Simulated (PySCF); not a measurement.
Gas-phase reaction: 3 CH2CF2 + C4H10 (n-butane) → 4 CH2CHF + CH3CHF2

Method: PySCF energies (xtb for GFN2) plus ideal-gas RRHO corrections (1 bar). S°(298 K) at PBE0/def2-TZVP differs from the NASA 1993 table for C4H10 (n-butane) (-9 J/mol/K); whether the harmonic model or the table's entry is off was not settled. † marks an energy on the PBE0/def2-TZVP geometry and frequencies; other levels use their own. MP2 and CCSD(T) freeze the core. 6-31G* has spherical d functions here. All species are closed-shell singlets. B3LYP is the form with VWN-RPA correlation. MP2 isn't extrapolated to the basis-set limit; its ΔH°(298 K) is 154.6 kJ in def2-SVP and 124.7 kJ in def2-TZVPP. CCSD(T) isn't extrapolated to the basis-set limit. The harmonic model lacks anharmonicity and excited electronic states, which grow with temperature; levels with a mode under 35 cm⁻¹ are left out. Internal rotation in C4H10 (n-butane), CH3CHF2 is treated as a harmonic vibration of one conformer, which makes the entropy rough.

```json
[
 {"level": "B3LYP/6-31G*", "ΔE electronic, kJ": "145", "ΔH°(298 K), kJ": "136", "ΔS°(298 K), J/K": "195", "ΔG°(1600 K), kJ": "-165"},
 {"level": "B3LYP/def2-TZVP†", "ΔE electronic, kJ": "97", "ΔH°(298 K), kJ": "87", "ΔS°(298 K), J/K": "196", "ΔG°(1600 K), kJ": "-214"},
 {"level": "CCSD(T)/def2-SVP†", "ΔE electronic, kJ": "143", "ΔH°(298 K), kJ": "133", "ΔS°(298 K), J/K": "196", "ΔG°(1600 K), kJ": "-169"},
 {"level": "GFN2-xTB", "ΔE electronic, kJ": "170", "ΔH°(298 K), kJ": "154", "ΔS°(298 K), J/K": "194", "ΔG°(1600 K), kJ": "-148"},
 {"level": "HF/def2-TZVP†", "ΔE electronic, kJ": "88", "ΔH°(298 K), kJ": "78", "ΔS°(298 K), J/K": "196", "ΔG°(1600 K), kJ": "-224"},
 {"level": "MP2/def2-SVP†", "ΔE electronic, kJ": "164", "ΔH°(298 K), kJ": "155", "ΔS°(298 K), J/K": "196", "ΔG°(1600 K), kJ": "-147"},
 {"level": "MP2/def2-TZVPP†", "ΔE electronic, kJ": "134", "ΔH°(298 K), kJ": "125", "ΔS°(298 K), J/K": "196", "ΔG°(1600 K), kJ": "-177"},
 {"level": "PBE/def2-SVP", "ΔE electronic, kJ": "167", "ΔH°(298 K), kJ": "157", "ΔS°(298 K), J/K": "195", "ΔG°(1600 K), kJ": "-144"},
 {"level": "r2SCAN/def2-TZVP†", "ΔE electronic, kJ": "139", "ΔH°(298 K), kJ": "129", "ΔS°(298 K), J/K": "196", "ΔG°(1600 K), kJ": "-172"},
 {"level": "ωB97X-V/def2-TZVP†", "ΔE electronic, kJ": "136", "ΔH°(298 K), kJ": "126", "ΔS°(298 K), J/K": "196", "ΔG°(1600 K), kJ": "-175"}
]
```
ΔH° is lowest at HF/def2-TZVP† and highest at PBE/def2-SVP. No reference value is set beside these.
